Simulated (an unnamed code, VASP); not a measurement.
# YAlB (YAlB in the AlB2 type): VASP beside the unnamed code

Wanted: the spread between two codes on one cell, functional and k mesh. The cell is generated by rule, not measured, and may not be a known phase. The cell is taken from a series of runs on this material, whose earlier steps may have relaxed, scaled, displaced or heated it; both programs get it as it stands.

Method: plane waves, with VASP 6.6.1 beside it; PBE, in the unnamed code.

The structure was built from a prototype and need not be the compound's stable phase.

## 1. The structure

Symmetry: P-6m2, No. 187, hexagonal system. Conventional cell: a = 3.777 Å, b = 3.777 Å, c = 4.076 Å, α = 90.00°, β = 90.00°, γ = 120.00°. Nearest to Y lie 6 Al at 2.98 Å and 6 B at 2.98 Å. B has 3 Al at 2.18 Å and 6 Y at 2.98 Å nearest. Nearest to Al lie 3 B at 2.18 Å and 6 Y at 2.98 Å. Farther neighbours are not listed.

## 2. VASP: relaxation of cell and atoms, PBE, pair 1

The relaxed volume is the usual yardstick between codes: in a stiff, nearly cubic crystal its relative difference is about their pressure difference at one cell divided by the bulk modulus.

Lines of VASP's logs that name or quote its potential files are left out.

Input file INCAR:

```
SYSTEM = YAlB
PREC = Accurate
ENCUT = 500
EDIFF = 1E-07
NELM = 120
ISMEAR = 0
SIGMA = 0.1
LREAL = .FALSE.
ALGO = Normal
GGA = PE
NBANDS = 14
LASPH = .TRUE.
LORBIT = 11
LWAVE = .FALSE.
LCHARG = .FALSE.
ISIF = 3
IBRION = 2
NSW = 80
EDIFFG = -0.005
GGA_COMPAT = .FALSE.
NELMIN = 4
KPAR = 2
```

Input file POSCAR:

```
YAlB
1.0
    3.7765550000      0.0000000000      0.0000000000
   -1.8882770000      3.2705930000      0.0000000000
    0.0000000000      0.0000000000      4.0758530000
Y B Al
1 1 1
Direct
    0.0000000000      0.0000000000      0.0000000000
    0.3333331941      0.6666665647      0.4999998773
    0.6666665411      0.3333334353      0.4999998773
```

Input file KPOINTS:

```
Automatic mesh
0
Gamma
9 9 8
0 0 0
```

PAW data sets: Y_sv, B and Al (PBE family, release 64).

On the command line:

```console
> mpirun -np 2 vasp_std
```

Numbers of over 12 decimals in the logs are rounded to 6 here.

The log of the run:

```text
[banner, memory and clock lines left out]
running    2 mpi-ranks, on    1 nodes
 distrk:  each k-point on    1 cores,    2 groups
 distr:  one band on    1 cores,    1 groups

 POSCAR found type information on POSCAR Y B Al
 POSCAR found :  3 types and       3 ions
 LDA part: xc-table for (Slater+PW92), standard interpolation
 POSCAR, INCAR and KPOINTS ok, starting setup
 FFT: planning ... GRIDC
 FFT: planning ... GRID_SOFT
 FFT: planning ... GRID
 WAVECAR not read
 entering main loop
       N       E                     dE             d eps       ncg     rms          rms(c)
DAV:   1     0.372275934585E+02    0.37228E+02   -0.77190E+03  1680   0.106E+03
DAV:   2    -0.177983445560E+02   -0.55026E+02   -0.51666E+02  2114   0.200E+02
DAV:   3    -0.201148748540E+02   -0.23165E+01   -0.22934E+01  2512   0.311E+01
DAV:   4    -0.201863554235E+02   -0.71481E-01   -0.71458E-01  2098   0.543E+00
DAV:   5    -0.201878774701E+02   -0.15220E-02   -0.15220E-02  2494   0.663E-01    0.261E+01
DAV:   6    -0.180900880769E+02    0.20978E+01   -0.46792E+00  2166   0.120E+01    0.219E+01
DAV:   7    -0.180802259664E+02    0.98621E-02   -0.85623E-01  2466   0.475E+00    0.129E+01
DAV:   8    -0.180905913101E+02   -0.10365E-01   -0.24537E-01  2082   0.261E+00    0.177E+00
DAV:   9    -0.180750367371E+02    0.15555E-01   -0.85109E-02  1962   0.139E+00    0.679E-01
DAV:  10    -0.180731180233E+02    0.19187E-02   -0.85521E-03  1970   0.646E-01    0.792E-02
DAV:  11    -0.180730913664E+02    0.26657E-04   -0.48235E-04  2092   0.168E-01    0.659E-02
DAV:  12    -0.180730642399E+02    0.27126E-04   -0.11464E-04  2142   0.688E-02    0.159E-02
DAV:  13    -0.180730636906E+02    0.54933E-06   -0.97198E-06  2006   0.223E-02    0.444E-03
DAV:  14    -0.180730634988E+02    0.19179E-06   -0.10578E-06  2208   0.632E-03    0.227E-03
DAV:  15    -0.180730633769E+02    0.12186E-06   -0.29401E-07  1964   0.288E-03    0.823E-04
DAV:  16    -0.180730634013E+02   -0.24378E-07   -0.17412E-08   960   0.970E-04
   1 F= -.18073063E+02 E0= -.18070225E+02  d E =-.180731E+02
 curvature:   0.00 expect dE= 0.000E+00 dE for cont linesearch  0.000E+00
 trial: gam= 0.00000 g(F)=  0.347E-42 g(S)=  0.649E-04 ort = 0.000E+00 (trialstep = 0.100E+01)
 search vector abs. value=  0.649E-04
 bond charge predicted
       N       E                     dE             d eps       ncg     rms          rms(c)
DAV:   1    -0.180733116835E+02   -0.24831E-03   -0.50854E-03  2466   0.514E-01    0.119E-01
DAV:   2    -0.180731151560E+02    0.19653E-03   -0.54535E-04  2390   0.192E-01    0.723E-02
DAV:   3    -0.180730634306E+02    0.51725E-04   -0.24141E-04  2730   0.884E-02    0.576E-02
DAV:   4    -0.180730742913E+02   -0.10861E-04   -0.12253E-05  2328   0.249E-02    0.209E-02
DAV:   5    -0.180730781518E+02   -0.38606E-05   -0.20590E-05  2676   0.180E-02    0.481E-03
DAV:   6    -0.180730784118E+02   -0.26000E-06   -0.34979E-07  1936   0.417E-03    0.392E-03
DAV:   7    -0.180730793087E+02   -0.89682E-06   -0.25283E-07  2328   0.441E-03    0.167E-03
DAV:   8    -0.180730792670E+02    0.41660E-07   -0.29819E-08  1016   0.106E-03
   2 F= -.18073079E+02 E0= -.18070240E+02  d E =-.158657E-04
 trial-energy change:   -0.000016  1 .order   -0.000015   -0.000065    0.000036
 step:   0.6620(harm=  0.6443)  dis= 0.00000  next Energy=   -18.073085 (dE=-0.219E-04)
 bond charge predicted
       N       E                     dE             d eps       ncg     rms          rms(c)
DAV:   1    -0.180731129197E+02   -0.33611E-04   -0.58553E-04  2482   0.174E-01    0.403E-02
DAV:   2    -0.180730907322E+02    0.22187E-04   -0.62898E-05  2422   0.650E-02    0.244E-02
DAV:   3    -0.180730850523E+02    0.56799E-05   -0.26782E-05  2742   0.295E-02    0.194E-02
DAV:   4    -0.180730854554E+02   -0.40310E-06   -0.14028E-06  2338   0.815E-03    0.699E-03
DAV:   5    -0.180730853497E+02    0.10564E-06   -0.22718E-06  2686   0.595E-03    0.161E-03
DAV:   6    -0.180730853214E+02    0.28367E-07   -0.35638E-08  1306   0.138E-03
   3 F= -.18073085E+02 E0= -.18070246E+02  d E =-.219201E-04
 curvature:  -0.32 expect dE=-0.686E-06 dE for cont linesearch -0.312E-08
 trial: gam= 0.04510 g(F)=  0.916E-43 g(S)=  0.213E-05 ort =-0.794E-06 (trialstep = 0.932E+00)
 search vector abs. value=  0.219E-05
 reached required accuracy - stopping structural energy minimisation
```

OUTCAR, selected parts (step 2):

```text
ion  position               nearest neighbor table
   1  0.000  0.000  0.000-   3 2.98   2 2.98   2 2.98   3 2.98   2 2.98   3 2.98   3 2.98   2 2.98
                             2 2.98   3 2.98   2 2.98   3 2.98
   2  0.333  0.667  0.500-   3 2.18   3 2.18   3 2.18   1 2.98   1 2.98   1 2.98   1 2.98   1 2.98
                             1 2.98
   3  0.667  0.333  0.500-   2 2.18   2 2.18   2 2.18   1 2.98   1 2.98   1 2.98   1 2.98   1 2.98
                             1 2.98

  LATTYP: Found a hexagonal cell.
 ALAT       =     3.7765550000
 C/A-ratio  =     1.0792515931

 Subroutine GETGRP returns: Found 12 space group operations
 (whereof 12 operations were pure point group operations)

The static configuration has the point symmetry D_3h.

 Found     60 irreducible k-points:

   k-points           NKPTS =     60   k-points in BZ     NKDIM =     60   number of bands    NBANDS=     14

   dimension x,y,z NGX =    28 NGY =   28 NGZ =   30
   dimension x,y,z NGXF=    56 NGYF=   56 NGZF=   60

   ENCUT  =  500.0 eV  36.75 Ry    6.06 a.u.   6.89  6.89  7.43*2*pi/ulx,y,z

   NELECT =      17.0000    total number of electrons

 k-points in reciprocal lattice and weights: Automatic mesh
   0.00000000  0.00000000  0.00000000       0.002
   0.11111111  0.00000000  0.00000000       0.009
   0.22222222  0.00000000  0.00000000       0.009
   0.33333333  0.00000000  0.00000000       0.009
   0.44444444  0.00000000  0.00000000       0.009
   0.11111111  0.11111111  0.00000000       0.009
   0.22222222  0.11111111  0.00000000       0.019
   0.33333333  0.11111111  0.00000000       0.019
   0.44444444  0.11111111  0.00000000       0.009
[...]
0.33333333  0.22222222  0.50000000       0.019
   0.33333333  0.33333333  0.50000000       0.003

 average (electrostatic) potential at core
       1 -34.9585       2 -26.8167       3 -74.1349

 E-fermi :   5.0238

 k-point     1 :       0.0000    0.0000    0.0000
  band No.  band energies     occupation
    ...
      5      -4.3184      2.00000
      6       4.3414      2.00000
      7       4.3609      2.00000
      8       4.3609      2.00000
      9       4.4912      2.00000
     10       8.1594      0.00000
     11       8.7157      0.00000
     12       8.7158      0.00000
     13       8.9076      0.00000
     14       8.9077      0.00000

 k-point     2 :       0.1111    0.0000    0.0000
  band No.  band energies     occupation
    ...
      5      -4.1411      2.00000
      6       3.6474      2.00000
      7       4.3369      2.00000
      8       4.3875      2.00000
      9       4.5145      2.00000
     10       8.1624      0.00000
     11       8.7019      0.00000
     12       8.7801      0.00000
     13       8.9117      0.00000
     14       9.0342      0.00000

 k-point     3 :       0.2222    0.0000    0.0000
  band No.  band energies     occupation
    ...
      5      -3.6287      2.00000
      6       2.3320      2.00000
      7       4.1660      2.00000
      8       4.2536      2.00000
      9       4.7396      1.99994
     10       7.6376      0.00000
     11       8.4899      0.00000
     12       8.8907      0.00000
     13       9.0245      0.00000
     14       9.7497      0.00000

  Total        0.0056960      0.0056960     -0.0082365      0.0000000      0.0000000      0.0000000
  in kB        0.1814861      0.1814862     -0.2624338      0.0000000      0.0000000      0.0000000
  external PRESSURE =       0.0335128 kB  Pullay stress =       0.0000000 kB

  energy-cutoff  :      500.00
  volume of cell :       50.28
      direct lattice vectors                 reciprocal lattice vectors
     3.775181492 -0.000000000  0.000000000     0.264887927  0.152933055  0.000000000
    -1.887590247  3.269403507  0.000000000     0.000000000  0.305866192  0.000000000
     0.000000000 -0.000000000  4.074062764    -0.000000000 -0.000000000  0.245455227

 POSITION                                       TOTAL-FORCE (eV/Angst)
 -----------------------------------------------------------------------------------
      0.00000     -0.00000      4.07406        -0.000000     -0.000000      0.000000
     -0.00000      2.17960      2.03703         0.000000     -0.000000      0.000000
      1.88759      1.08980      2.03703         0.000000      0.000000      0.000000
 -----------------------------------------------------------------------------------
    total drift:                               -0.000017      0.000045      0.000017

  FREE ENERGIE OF THE ION-ELECTRON SYSTEM (eV)
  ---------------------------------------------------
  free  energy   TOTEN  =       -18.0730853214 eV

  energy  without entropy=      -18.0674071291  energy(sigma->0) =      -18.07024623

 reached required accuracy - stopping structural energy minimisation

 total charge
# of ion       s       p       d       f       tot
--------------------------------------------------
    1        2.179   6.386   1.029   0.029   9.623
    2        0.662   1.053   0.000   0.000   1.715
    3        0.420   0.460   0.000   0.000   0.880
--------------------------------------------------
tot          3.261   7.899   1.029   0.029  12.218

[... 3 further parts left out ...]
```

CONTCAR:

```
YAlB
   1.00000000000000
     3.7751814924223202   -0.0000000002099784    0.0000000000000000
    -1.8875902465748533    3.2694035071799425    0.0000000000000000
     0.0000000000000000   -0.0000000000000000    4.0740627640185094
  Y               B               Al
     1     1     1
Direct
     0.0000000000000000    0.0000000000000000    1.0000000000000000
     0.3333331940999997    0.6666665647000016    0.4999998772999987
     0.6666665410999997    0.3333334352999984    0.4999998772999987
```

The run keeps the 12 symmetry operations of its start, so it cannot find a distortion of lower symmetry.

## 3. The unnamed code: relaxation of cell and atoms, PBE, pair 1

The unnamed code runs on its default PAW (the set named soft_2) files.

The same cell, functional, mesh and smearing now go to the unnamed code, which takes its cutoff from its data sets.

Input file input.yaml:

```yaml
crystal:
  lattice:
    - [3.7765549762, 0.0, 0.0]
    - [-1.8882774881, 3.2705925481, 0.0]
    - [0.0, 0.0, 4.0758526361]
  atoms:
    - { symbol: "Y", position: [0.0, 0.0, 0.0] }
    - { symbol: B, position: [0.3333333333, 0.6666666667, 0.5] }
    - { symbol: Al, position: [0.6666666667, 0.3333333333, 0.5] }
kpoints:
  mp_grid: { grid: [9, 9, 8] }
hamiltonian:
  xc: pbe
scf:
  occupations: { method: gaussian, width: 0.1 }
output:
  forces: true
  stress: true
  eigenvalues: true
relax:
  adjacent_minimum: "off"
  f_tol: 0.005
  max_steps: 80
  cell: { stress_tol: 0.05 }
```

On the command line:

```console
> dft run input.yaml --threads 4 --pin off --max-ram 10240MiB --backend cpu --events-out ev --progress --plain --runs-dir out
```

The log of the run:

```text
Engine: dft, aarch64-unknown-linux-gnu
Pseudopotentials: kind: paw
Pseudopotential: Y, paw, valence charge 11, recommended cutoff 420 eV (normal), Y.paw
Pseudopotential: B, paw, valence charge 3, recommended cutoff 420 eV (normal), B.paw
Pseudopotential: Al, paw, valence charge 3, recommended cutoff 420 eV (normal), Al.paw
Functional definition: PBE
  parameter kappa = 0.804
  parameter beta = 0.066725
  exchange = pbe_x(kappa = kappa, mu = beta*pi^2/3)
  correlation = pbe_c(beta = beta)
Crystal: 3 atoms, lattice volume = 50.343 Å³
Basis set: ecut = 420 eV, 985 PW (Γ), exchange–correlation on 54×54×60 points (8 copies of the dense FFT grid, shifted against one another)
Bands: 13, of which v1, the nominal top of the filled ones, is band 9 counted from 1 (8 counted from 0)
Symmetry: 12 space group operations
Space group: P-6m2 (ITA 187), of the structure as read, at distance tolerance 3.7e-5 Å
k-points: 60 of 648 (time reversal used)
Non-local potential: Y, projectors of the file, l = 0: 3, l = 1: 2, l = 2: 2, l = 3: 1
Non-local potential: B, projectors of the file, l = 0: 2, l = 1: 2, l = 2: 1
Non-local potential: Al, projectors of the file, l = 0: 2, l = 1: 2, l = 2: 1
PAW form: soft (Blöchl's): semilocal exchange-correlation on the pseudo side does not see the compensation charge
PAW one-centre angular grid: Y, 590 points (default); XC on 64 Gauss nodes
PAW one-centre angular grid: B, 110 points (default); XC on 64 Gauss nodes
PAW one-centre angular grid: Al, 110 points (default); XC on 64 Gauss nodes
Initial density: superposition of atomic densities (neutral atoms: chi_scale 0, normalization atom), corrected by the library's trained network
Initial wavefunctions: pseudopotential atomic-orbital guess
Functional: x = pbe(κ = 0.804, μ = 0.219515), c = pbe(β = 0.066725)
SCF iter   1: F=—  HF=-4543.277774 eV  |F-HF|=—  |Δ(HF+E_count)|=         —  Δρ=2.34e-3  dr2=4.60e-3  ethr=1.77e-3  ⟨swp⟩=5.3  Hψ=4344  notcnv=0
preconditioner: auto → none  [metal: Δε(μ)=0.054 eV  Ē_g=6.796 eV  σ=0.100 eV  W_gap=0.28  n_scr=8 (ndim 8)  ℏωp=15.7 eV  f_vac=0.000  D(μ)=1.12/eV (n_scr^D=8)  sad-step TF]
SCF iter   2: F=—  HF=-4543.276711 eV  |F-HF|=—  |Δ(HF+E_count)|=   1.06e-3  Δρ=1.50e-3  dr2=2.13e-3  ethr=2.71e-5  ⟨swp⟩=1.3  Hψ=1320  notcnv=0
SCF iter   3: F=—  HF=-4543.276286 eV  |F-HF|=—  |Δ(HF+E_count)|=   4.26e-4  Δρ=3.69e-4  dr2=9.29e-5  ethr=1.25e-5  ⟨swp⟩=2.0  Hψ=1006  notcnv=0
SCF iter   4: F=—  HF=-4543.276230 eV  |F-HF|=—  |Δ(HF+E_count)|=   5.58e-5  Δρ=8.94e-5  dr2=3.05e-6  ethr=5.46e-7  ⟨swp⟩=2.2  Hψ=1190  notcnv=0
SCF iter   5: F=—  HF=-4543.276230 eV  |F-HF|=—  |Δ(HF+E_count)|=   9.98e-8  Δρ=2.42e-5  dr2=2.98e-7  ethr=1.80e-8  ⟨swp⟩=2.0  Hψ=1276  notcnv=0
SCF iter   6: F=-4543.276230 eV  HF=-4543.276230 eV  |F-HF|=1.57e-8  |Δ(HF+E_count)|=   5.14e-8  Δρ=7.80e-6  dr2=2.65e-8  ethr=5.88e-10  ⟨swp⟩=5.5  Hψ=3411  notcnv=0
SCF 1 converged in 6 iterations: F = -4543.276230 eV  dr2 = 2.65e-8
  greatest PAW one-centre occupation: 0.993 electrons in one spin orbital (limit 2), on the Y atom at site 0 (counted from 0), in its partial waves of l = 0
relax step   1: F+E_penalty+E_count = -4543.27622975 eV  Δ(F+E_penalty+E_count) = +0.000e0 eV  max|allowed force component| = 1.850e-16 eV/Å  Δτ_max = 0.0000 Å  P = -0.058 GPa  Ω = 50.343 Å³  (6 SCF iters, dr2 threshold 1.00e-7 eV, accepted)
[...]
relax step   2: F+E_penalty+E_count = -4543.27625222 eV  Δ(F+E_penalty+E_count) = -2.248e-5 eV  max|allowed force component| = 3.547e-17 eV/Å  Δτ_max = 0.0000 Å  P = +0.053 GPa  Ω = 50.283 Å³  energy of the carried Pulay correction = +2.543e-5 eV  (6 SCF iters, dr2 threshold 1.55e-8 eV, rejected (line search))
[...]
relax step   3: F+E_penalty+E_count = -4543.27624871 eV  Δ(F+E_penalty+E_count) = -1.896e-5 eV  max|allowed force component| = 1.958e-16 eV/Å  Δτ_max = 0.0000 Å  P = +0.001 GPa  Ω = 50.313 Å³  energy of the carried Pulay correction = +1.255e-5 eV  (6 SCF iters, accepted)
[...]
relax step   4: F+E_penalty+E_count = -4543.27623216 eV  Δ(F+E_penalty+E_count) = +1.654e-5 eV  max|allowed force component| = 2.220e-16 eV/Å  Δτ_max = 0.0000 Å  P = +0.001 GPa  Ω = 50.313 Å³  stress off target by 1.72e-3 GPa  SCF on the basis re-selected at this cell (its energy is not comparable with the rows above)  (8 SCF iters)
basis re-selected at this cell: Δ(F+E_penalty+E_count) = +1.654e-5 eV, ΔP = -0.000 GPa vs the last step (what re-selecting the basis moved, of the pressure what is left beyond the Pulay correction that the steps carried, after the strain that the cell walked since its last selection, with what the two solves' SCF thresholds leave and, on support functions, any second-order correction that the steps lacked; it is no m [...]
SCF converged after 8 iterations
Free energy (F): -4543.276232 eV
Harris-Foulkes:  -4543.276232 eV  (|F-HF|=0.00e0)
Internal energy: -4543.270553 eV  (E = F + TS)
E sigma→0 (E₀):  -4543.273392 eV
Entropy (-TS):   -0.005679 eV (-1.893 meV/atom)
Fermi energy:    9.567293 eV
--- Per-component energies (eV) ---
  E_band       = -82.572545
  E_kinetic    = 375.136689
  E_local      = -602.181728  (includes V_loc(G=0)·N_el)
  E_nonlocal   = 72.024175
  E_hartree    = 199.431955
  E_xc         = -245.508878
  E_vxc        = -266.609169  (∫ρ·V_xc dr)
  E_paw        = -3371.634602  (= ΣΔE_a)
  E_vpaw       = -59.806420  (= ΣTr[D̂ρ^β])
  E_aug_tail   = -0.000001  (compensation charges beyond the density's cutoff)
  E_ewald      = -970.538161
  E_smearing   = -0.005679  (= −TS)
  E_closure    = 0.000000  (closes the sum)
  Σ components = -4543.276232   (vs F -4543.276232, Δ=0.00e0)
--- Forces (eV/Å), atoms counted from 1 ---
  atom   1  Y      0.00000000    -0.00000000     0.00000000
  atom   2  B     -0.00000000    -0.00000000     0.00000000
  atom   3  Al    -0.00000000     0.00000000     0.00000000
  max |Σ_I F_I| component: 2.22e-16 eV/Å
--- Stress (GPa, compression-positive) ---
        0.001717      -0.000000       0.000000
        0.000000       0.001717       0.000000
        0.000000       0.000000      -0.001055
  P = ⅓ Tr σ = 0.0008 GPa (0.008 kbar)
--- Band table (eV; the first three rows and the last of 60) ---
  k-point 0: bands = [... 5 lower, 8.8884, 8.9031, 8.9031, 9.0362, 12.6967, 13.2540, 13.2540, 13.4516]
  k-point 1: bands = [... 5 lower, 7.7207, 8.9912, 8.9912, 10.1349, 12.4470, 12.4470, 12.8511, 13.7762]
  k-point 2: bands = [... 5 lower, 6.5103, 9.2301, 9.2301, 11.2518, 11.7274, 11.7274, 13.1813, 13.1813]
  k-point 59: bands = [... 5 lower, 4.3821, 6.9709, 8.3673, 8.6907, 13.4504, 14.1518, 14.4079, 15.2477]
--- Relaxed structure (3 steps of the walk, 2 accepted, 1 SCFs on fresh bases) ---
  F+E_penalty+E_count = -4543.27623216 eV   max|allowed force component| = 2.220e-16 eV/Å   (the final SCF, on the basis selected at the relaxed cell)
  cell:  # Å, volume = 50.3127 Å³
    - [3.776156, 0, 0]
    - [-1.888078, 3.270247, 0]
    - [0, 0, 4.074244]
  atoms:
    - { symbol: Y, position: [0, 0, 0] }
    - { symbol: B, position: [0.333333, 0.666667, 0.5] }
    - { symbol: Al, position: [0.666667, 0.333333, 0.5] }
```

It took 5.9 s on 4 threads of Arm Neoverse V1, shared host; peak memory 0.4 GiB.

## 4. Comparison

Known differences besides the potentials themselves: the cutoff is 420 eV in the unnamed code and 500 eV in VASP; the unnamed code adds a Pulay correction to the stress that steers its cell, VASP none. Total energies have different zeros and are not compared.

Compared:

```csv
quantity,unnamed code,VASP,difference
volume (Å³),50.31,50.28,+0.06 %
"edge a after relaxation, in the typed setting (Å)",3.776,3.775,+0.03 %
"edge c after relaxation, in the typed setting (Å)",4.074,4.074,+0.00 %
```

(Part 1 of 2 ends here.)

[Lines on the potential files, build, host, timing and source positions are cut from VASP's logs without a mark.]

[Logs are printed without paths, hosts, clocks, repeated set-up lines and the standing remarks that a program may print on its own settings, such as how far it seeks lower states.]

[Hosts, paths, dates, database ids (printed as entryN), source tags and the programs' standing remarks are cut or masked in the printed files.]

[VASP runs that did not converge can be left out without a line of their own.]
